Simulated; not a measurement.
# SiO2 (I2_12_12_1): excitons and absorption by GW and BSE

Aim: the lowest excitons of SiO2 (I2_12_12_1), their binding, and the absorption edge.

Method: G0W0 and the Bethe-Salpeter equation on LDA, plane waves, PAW.

## Step 1: The structure

The structure is orthorhombic, space group I2_12_12_1 (No. 24). Conventional cell: a = 4.115 Å, b = 4.420 Å, c = 15.572 Å, α = 90.00°, β = 90.00°, γ = 90.00°. Nearest to Si lie 4 O at 1.62 to 1.63 Å. Nearest to Si lie 4 O at 1.62 to 1.64 Å. O has 2 Si at 1.62 to 1.63 Å nearest. Nearest to O lie 2 Si at 1.62 Å. Nearest to O lie 2 Si at 1.64 Å. Farther neighbours and most contacts between anions are not listed.

Geometry: measured cell, ions relaxed with LDA. The runs that relaxed it are not among those shown.

## Step 2: G0W0 for the gap opening

Now the one-shot GW correction: screening in the RPA, then the self-energy of the levels asked for. This step takes hard PAW files.

This step: G0W0 on LDA, plane waves, PAW.

The input, input.yaml:

```yaml
crystal:
  lattice:
    - [-2.0577, 2.21005, 7.7862]
    - [2.0577, -2.21005, 7.7862]
    - [2.0577, 2.21005, -7.7862]
  atoms:
    - { symbol: Si, position: [0.5607858693, 0.8107858693, 0.75] }
    - { symbol: Si, position: [0.9392141307, 0.6892141307, 0.25] }
    - { symbol: Si, position: [0.8127630791, 0.0627630791, 0.75] }
    - { symbol: Si, position: [0.6872369209, 0.4372369209, 0.25] }
    - { symbol: O, position: [0.7003955858, 0.3679637432, 0.8114894921] }
    - { symbol: O, position: [0.0564742511, 0.8889060937, 0.6885105079] }
    - { symbol: O, position: [0.7996044142, 0.6110939063, 0.6675681574] }
    - { symbol: O, position: [0.4435257489, 0.1320362568, 0.8324318426] }
    - { symbol: O, position: [0.25, 0.5794193616, 0.3294193616] }
    - { symbol: O, position: [0.75, 0.9205806384, 0.1705806384] }
    - { symbol: O, position: [0.5630635597, 0.75, 0.3130635597] }
    - { symbol: O, position: [0.9369364403, 0.25, 0.1869364403] }
kpoints:
  mp_grid: { grid: [6, 6, 6] }
hamiltonian:
  xc: lda
  pseudopotentials: { kind: paw, source: dft }
scf:
  occupations: { method: fixed }
gw:
  n_empty_bands: 476
  ecut_chi: 130.0
  qp_bands: [v4, c4]
  qp_kpoints: band_edges
  screening: { model: contour_deformation }
```

Started as:

```
dft run input.yaml --threads 16 --pin off --max-ram 92160MiB --backend cuda --events-out ev --progress --plain --runs-dir out --devices 1 --max-vram 157GiB
```

Numbers of over 12 decimals in the logs are rounded to 6 here.

The program printed:

```text
GPUs: using 1 of 1 available (devices: 1).
Engine: dft, aarch64-unknown-linux-gnu
Pseudopotentials: kind: paw
Pseudopotential: Si, paw, valence charge 4, recommended cutoff 460 eV (normal), Si.paw
Pseudopotential: O, paw, valence charge 6, recommended cutoff 930 eV (normal), O.paw
Functional definition: SPW92
  exchange = slater_x
  correlation = pw_c
[...]
Crystal: 12 atoms, lattice volume = 141.635 Å³
Basis set: ecut = 930 eV, 9103 PW (Γ)
Bands: 44, of which v1, the nominal top of the filled ones, is band 32 counted from 1 (31 counted from 0)
Symmetry: 4 space group operations
Space group: I212121 (ITA 24), of the structure as read, at distance tolerance 5.2e-5 Å
k-points: 46 of 216 (time reversal used)
Non-local potential: Si, projectors of the file, l = 0: 2, l = 1: 3, l = 2: 1
Non-local potential: O, projectors of the file, l = 0: 2, l = 1: 2, l = 2: 1
PAW form: soft (Blöchl's): semilocal exchange-correlation on the pseudo side does not see the compensation charge
PAW frozen core: Si, regenerated for the run's functional, and the local potential with it (the file was generated under x = pbe(κ = 0.804, μ = 0.219515), c = pbe(β = 0.066725))
PAW frozen core: O, regenerated for the run's functional, and the local potential with it (the file was generated under x = pbe(κ = 0.804, μ = 0.219515), c = pbe(β = 0.066725))
PAW one-centre angular grid: Si, 110 points (default); XC on 64 Gauss nodes
PAW one-centre angular grid: O, 110 points (default); XC on 64 Gauss nodes
Initial density: superposition of atomic densities (chi_scale 0.1, normalization cell, long waves kept (reshape's long-wave potential 0.04 eV rms))
Initial wavefunctions: pseudopotential atomic-orbital guess
[...]
SCF iter   8: F=—  HF=-6888.803025 eV  |F-HF|=—  |Δ(HF+E_count)|=   1.23e-6  Δρ=3.58e-5  dr2=1.25e-6  ethr=3.45e-9  ⟨swp⟩=2.0  Hψ=3309  notcnv=0  defer=441
SCF iter   9: F=-6888.803025 eV  HF=-6888.803025 eV  |F-HF|=4.41e-9  |Δ(HF+E_count)|=   2.84e-7  Δρ=4.66e-6  dr2=2.63e-8  ethr=1.56e-10  ⟨swp⟩=17.6  Hψ=12192  notcnv=0
SCF 1 converged in 9 iterations: F = -6888.803025 eV  dr2 = 2.63e-8
[...]
NSCF: frozen V_eff on 46 k-points, pencils in batches of 32, up to order 176
[...]
NSCF: frozen V_eff on 46 k-points
G₀W₀ screening: q 1/46
[... further progress lines ...]
[...]
NSCF: frozen V_eff on 1 k-points
[...]
NSCF: frozen V_eff on 1 k-points
[...]
NSCF: frozen V_eff on 1 k-points
[...]
SCF converged after 9 iterations
[...]
38    36     11.4381    -7.8111    -4.2978   -14.0583  0.8465    13.4140    13.3876  root
    39    29      2.4093   -26.3361     4.2978   -20.4732  0.7988     0.8222     0.8443  root
    39    30      2.5137   -26.3019     4.3282   -20.4026  0.7985     0.9202     0.9427  root
    39    31      2.6380   -26.4365     4.2825   -20.6155  0.7990     1.0785     1.0995  root
    39    32      2.7096   -26.6300     4.2880   -20.8213  0.7994     1.1686     1.1889  root
    39    33      8.6756    -9.2752    -3.6582   -14.5534  0.8523    10.3102    10.2956  root
    39    34     10.0509    -8.8051    -3.8110   -14.3220  0.8495    11.7745    11.7567  root
    39    35     10.1714    -8.2749    -3.9336   -14.0664  0.8447    12.0517    12.0292  root
[...]
45    33      8.9875    -9.3291    -3.6817   -14.6728  0.8497    10.6656    10.6495  root
    45    34      9.7200    -9.4584    -3.7435   -14.8838  0.8500    11.4183    11.4019  root
    45    35     10.1197    -8.2922    -3.9130   -14.0561  0.8451    11.9927    11.9706  root
    45    36     10.5926    -7.0757    -3.9152   -12.7643  0.8524    12.3854    12.3660  root
```

It took 5.1 min on 1 × NVIDIA GB200 with 16 threads of Arm Neoverse V2, shared host; peak memory 7.3 GiB.

Numbers from this step:

```
bands summed                                 : 508
RPA ε∞ on this mesh (eigenvalues)            : 2.326, 2.586, 2.647
plane waves in the screening matrix          : 477
q-points in the mesh                         : 216
G0W0 gap on the mesh                         : 8.480 eV
k of the valence top                         : 0, 0, -0.5
k of the conduction bottom                   : 0, 0, 0
starting gap on the mesh                     : 5.408 eV
Z at the valence top                         : 0.7985
Z at the conduction bottom                   : 0.8561
least direct G0W0 gap on the computed points : 8.541 eV
```

The gap on the mesh goes from 5.41 eV to 8.48 eV, a correction of +3.07 eV. Between the two edge states, bare exchange in place of the xc potential would open the gap by 11.04 eV, and correlation takes back 7.96 eV.

The least gap on the mesh changes by +3.072 eV and the levels at the start's least direct gap part by 3.088 eV; the latter is taken as a rigid shift (scissors) of the empty bands in the next step. The G0W0 run used hard PAW files, the next step default PAW.

## Step 3: Excitons and spectrum

Optical absorption needs the electron-hole interaction, solved here in a basis of vertical transitions on the mesh. The screening is rebuilt for this mesh, statically, with 230 empty bands and 150 eV, which need not match the G0W0 run that gave the shift.

This step: Bethe-Salpeter equation with static RPA screening on LDA, plane waves, PAW.

input.yaml: that of step 2 with these lines changed.

```diff
@@ -19,6 +19,5 @@
 kpoints:
-  mp_grid: { grid: [6, 6, 6] }
+  mp_grid: { grid: [8, 8, 8] }
 hamiltonian:
   xc: lda
-  pseudopotentials: { kind: paw, source: dft }
 scf:
@@ -26,6 +25,14 @@
 gw:
-  n_empty_bands: 476
-  ecut_chi: 130.0
-  qp_bands: [v4, c4]
-  qp_kpoints: band_edges
-  screening: { model: contour_deformation }
+  n_empty_bands: 230
+  ecut_chi: 150
+  qp_bands: [v1, c1]
+  qp_kpoints: []
+  bse:
+    transition_bands: [v9, c6]
+    qp_source: scissors
+    spin: both
+    broadening: 0.15
+    e_max: 13
+    de: 0.1
+    n_excitons: 12
+    scissors: 3.088
```

The program printed:

```text
GPUs: using 1 of 1 available (devices: 1).
[...]
device memory: the entry about to start is reckoned to put 8.1 GiB on a device that reports 182.5 GiB free (of which the cap on the GPU budget leaves the run 157.0 GiB)
GPU FFT provider: cuFFT
GPU libraries: cuBLAS 13.8.1, cuFFT 12.4.0, cuSOLVER 12.3.2
GPU matrix products: emulated (plane waves: as basis.precision tells), large ones in fixed point in workspaces of 1.00 GiB
Crystal: 12 atoms, lattice volume = 141.635 Å³
Basis set: ecut = 420 eV, 2739 PW (Γ)
Bands: 44, of which v1, the nominal top of the filled ones, is band 32 counted from 1 (31 counted from 0)
[... 1 set-up line left out ...]
[...]
k-points: 95 of 512 (time reversal used)
[...]
GPU buffer pool allocated for 216000 grid points (all kernels)
GPU transforms: local potential and band sums: pruned to the plane-wave sphere, on 60×60×60
[...]
SCF iter   1: F=—  HF=-6889.064583 eV  |F-HF|=—  |Δ(HF+E_count)|=         —  Δρ=1.40e-2  dr2=2.48e-1  ethr=1.77e-3  ⟨swp⟩=5.0  Hψ=18031  notcnv=0  defer=893
[...]
SCF iter   7: F=-6888.991667 eV  HF=-6888.991667 eV  |F-HF|=1.02e-8  |Δ(HF+E_count)|=   1.66e-7  Δρ=6.70e-6  dr2=4.90e-8  ethr=1.56e-10  ⟨swp⟩=14.1  Hψ=20655  notcnv=0
SCF 1 converged in 7 iterations: F = -6888.991667 eV  dr2 = 4.90e-8
[...]
NSCF: frozen V_eff on 95 k-points, pencils in batches of 32, up to order 176
[...]
NSCF: frozen V_eff on 95 k-points
G₀W₀ screening: q 1/95
[... further progress lines ...]
BSE kernel: spin channel 1/2
BSE solve: spin channel 1/2
BSE kernel: spin channel 2/2
BSE solve: spin channel 2/2
[...]
SCF converged after 7 iterations
Free energy (F): -6888.991667 eV
[...]
Internal energy: -6888.991667 eV  (E = F + TS)
E sigma→0 (E₀):  -6888.991667 eV
Fermi energy:    2.775374 eV
[...]
--- Band table (eV; the first three rows and the last of 95) ---
  k-point 0: bands = [... 28 lower, 2.3960, 2.5737, 2.6100, 2.7179, 8.1617, 10.3036, 10.3906, 11.1604, ... 8 higher]
  k-point 1: bands = [... 28 lower, 2.3414, 2.5389, 2.5994, 2.6945, 8.6368, 10.4966, 10.6537, 11.2376, ... 8 higher]
  k-point 2: bands = [... 28 lower, 2.2867, 2.4609, 2.6522, 2.6933, 9.7493, 10.7572, 11.3284, 11.5932, ... 8 higher]
  k-point 94: bands = [... 28 lower, 2.4151, 2.5668, 2.5882, 2.7385, 8.9876, 9.7181, 10.1338, 10.6040, ... 8 higher]
--- G₀W₀: static screening alone, 512 q-points, 230 empty bands' worth ---
  eigenvalues of the whole cell's RPA ε∞ on this k-mesh (on a slab, of 1 + 4πα/V) = 2.3212, 2.5839, 2.6443; static W/v taken at q = 0 is 0.405884
  no quasiparticle row is asked (gw.qp_kpoints: []): no self-energy is formed
--- BSE, the full Hamiltonian: transition bands 24..38 (1-based), QP source scissors Δ = 3.0880 eV, η = 0.1500 eV ---
  direct gap over the transition bands E_g = 8.5317 eV
  independent-particle ε₂ (isotropic): the first peak in photon energy that reaches 0.5 of the largest value on the photon grid stands at 12.1000 eV
  singlet: D = 27660 transitions (at most N_k N_v N_c = 512·10·6), matrices of 3060.33 MB by symmetry, their asymmetry as assembled 4.82e-18
    solver: dense (27660 poles)
    ε₂ (isotropic): the first peak in photon energy that reaches 0.5 of the largest value on the photon grid stands at 8.1000 eV
    lowest excitons Ω (binding E_g − Ω): Ω1 = 7.5224 eV (1.0094 eV) Ω2 = 7.5767 eV (0.9550 eV) Ω3 = 7.8398 eV (0.6920 eV)
  triplet (exchange-off; dark — its exciton energies are the physical product): D = 27660 transitions (at most N_k N_v N_c = 512·10·6), matrices of 3060.33 MB by symmetry, their asymmetry as assembled 4.82e-18
    solver: dense (27660 poles)
[...]
```

Elapsed: 4 min, on 1 × NVIDIA GB200 with 16 threads; peak memory 11 GiB; 35 min of CPU time.

This step gave:

* RPA ε∞ on this mesh (eigenvalues): 2.321, 2.584, 2.644
* lowest singlet exciton: 7.522 eV
* binding of the lowest state below the direct gap: 1.009 eV
* first strong exciton (over a fiftieth of the strongest listed): 7.522 eV
* direct gap of the transition levels: 8.532 eV
* transitions in the window: 27660
* lowest triplet exciton: 7.284 eV
* triplet binding: 1.248 eV

The lowest singlet stands at 7.522 eV, 1.009 eV under the least direct gap on its mesh.

Singlet. Exciton lines, with heights relative to the strongest:

```csv
position (eV),label,"weight, relative"
7.522,binding 1.009 eV,19
7.577,binding 0.955 eV,1.1
7.840,binding 0.692 eV,35
7.864,binding 0.667 eV,0.2
8.095,binding 0.437 eV,100
8.206,binding 0.325 eV,0.1
8.247,binding 0.285 eV,0.0
8.271,binding 0.260 eV,0.0
8.275,binding 0.256 eV,1.1
8.307,binding 0.224 eV,0.2
8.330,binding 0.202 eV,2.0
8.335,binding 0.197 eV,0.3
```

Labels count from the least direct gap. A state built on deeper or higher bands can be bound though it lies near or above that gap.

The ε₂ has structure finer than the step of the table below, so its rows give means over 0.5 eV, whole bins alone (the curve runs from 0 to 13 eV). Peaks (eV: height): BSE xx 7.80: 1.16, 9.10: 2.04; BSE yy 9.20: 1.67, 9.80: 1.44; BSE zz 8.10: 3.03, 9.60: 2.17; no interaction, no local fields xx 12.00: 1.99.

Lorentzian half-width 0.15 eV; transition window only. Limits: finite bands, cutoff and mesh. ε₂ against photon energy; means over each step:

| photon energy (eV) | BSE xx | BSE yy | BSE zz | no interaction, no local fields xx | no interaction, no local fields yy | no interaction, no local fields zz |
| --- | --- | --- | --- | --- | --- | --- |
| 0.5 | 6.2e-4 | 4.3e-4 | 6.7e-4 | 3.5e-4 | 2.9e-4 | 3.6e-4 |
| 1.0 | 0.00126 | 8.8e-4 | 0.00137 | 7.0e-4 | 5.8e-4 | 7.3e-4 |
| 1.5 | 0.00195 | 0.00136 | 0.00212 | 0.00108 | 8.9e-4 | 0.00112 |
| 2.0 | 0.00272 | 0.00188 | 0.00296 | 0.00148 | 0.00122 | 0.00154 |
| 2.5 | 0.00360 | 0.00247 | 0.00392 | 0.00191 | 0.00158 | 0.00199 |
| 3.0 | 0.00466 | 0.00315 | 0.00507 | 0.00241 | 0.00198 | 0.00250 |
| 3.5 | 0.00596 | 0.00396 | 0.00649 | 0.00297 | 0.00244 | 0.00308 |
| 4.0 | 0.00765 | 0.00496 | 0.00830 | 0.00362 | 0.00296 | 0.00376 |
| 4.5 | 0.00992 | 0.00623 | 0.0107 | 0.00441 | 0.00359 | 0.00457 |
| 5.0 | 0.0132 | 0.00791 | 0.0142 | 0.00538 | 0.00434 | 0.00555 |
| 5.5 | 0.0182 | 0.0102 | 0.0193 | 0.00660 | 0.00528 | 0.00680 |
| 6.0 | 0.0270 | 0.0136 | 0.0277 | 0.00820 | 0.00648 | 0.00841 |
| 6.5 | 0.0462 | 0.0190 | 0.0437 | 0.0104 | 0.00806 | 0.0106 |
| 7.0 | 0.121 | 0.0296 | 0.0826 | 0.0135 | 0.0102 | 0.0136 |
| 7.5 | 0.650 | 0.0644 | 0.256 | 0.0185 | 0.0134 | 0.0183 |
| 8.0 | 0.714 | 0.108 | 1.77 | 0.0281 | 0.0185 | 0.0264 |
| 8.5 | 0.504 | 0.444 | 0.820 | 0.0625 | 0.0296 | 0.0446 |
| 9.0 | 1.60 | 1.30 | 0.967 | 0.195 | 0.0605 | 0.134 |
| 9.5 | 1.52 | 1.30 | 1.86 | 0.360 | 0.148 | 0.397 |
| 10.0 | 1.27 | 1.15 | 1.62 | 0.537 | 0.393 | 0.578 |
| 10.5 | 1.12 | 0.916 | 1.13 | 0.813 | 0.751 | 0.777 |
| 11.0 | 1.07 | 0.967 | 0.972 | 1.07 | 1.03 | 1.21 |
| 11.5 | 0.835 | 0.905 | 0.750 | 1.58 | 1.18 | 1.72 |
| 12.0 | 0.695 | 0.808 | 0.608 | 1.92 | 1.43 | 1.93 |
| 12.5 | 0.510 | 0.671 | 0.445 | 1.70 | 1.47 | 1.88 |

## Step 4: Results

```
direct gap of the transition levels                            : 8.532 eV
lowest singlet exciton                                         : 7.522 eV
binding of the lowest state below the direct gap               : 1.009 eV
first strong exciton (over a fiftieth of the strongest listed) : 7.522 eV
lowest triplet exciton                                         : 7.284 eV
BSE settings                                                   : 8×8×8 mesh, bands v9 to c6, scissors 3.088 eV, screening to 150 eV, broadening 0.15 eV
known limits                                                   : not at the basis limit
```

The lowest singlet lies at 7.522 eV, 1.009 eV below the direct gap of 8.532 eV and is bright. The lowest triplet lies 238 meV below the lowest singlet; electron-hole exchange lifts the singlet. Averaged over the axes and within the window, the tallest peak of ε₂ lies at 12.1 eV without the electron-hole interaction and at 9.5 eV with it (not always the same feature), and its height goes from 1.8 to 1.6; the share of the area under ε₂ that lies below the direct gap goes from 1 % (broadening alone) to 16 %. One cell of this mesh carries a screened Coulomb term of about 0.39 eV (Madelung constant of a cube times e² over ε∞ and the supercell's size, a rough estimate for this lattice), and the binding is 2.6 times that, so the term does not set it; only a second mesh can show it settled. A rigid shift treats all transitions alike. In the G0W0 table the openings from the upper filled bands to the empty bands at the same k run from +3.09 to +3.64 eV (median +3.43), where the shift is +3.09 eV, so peaks stand off by such differences. Screening is static and electronic alone, with no phonons, and the spectrum holds only transitions inside the band window.

[Paths, hosts, dates, memory and timing lines, banners, echoed tables and standing remarks are left out of the program output.]

[Logs are printed without paths, hosts, clocks, repeated set-up lines and the standing remarks that a program may print on its own settings, such as how far it seeks lower states.]

[Runs of the session that timed out or met a known fault of the program may be left out.]

[Cells called generated may have been cut or substituted from an entry of the Crystallography Open Database or the Materials Project.]

[Hosts, paths, dates, database ids (printed as entryN), source tags and the programs' standing remarks are cut or masked in the printed files.]
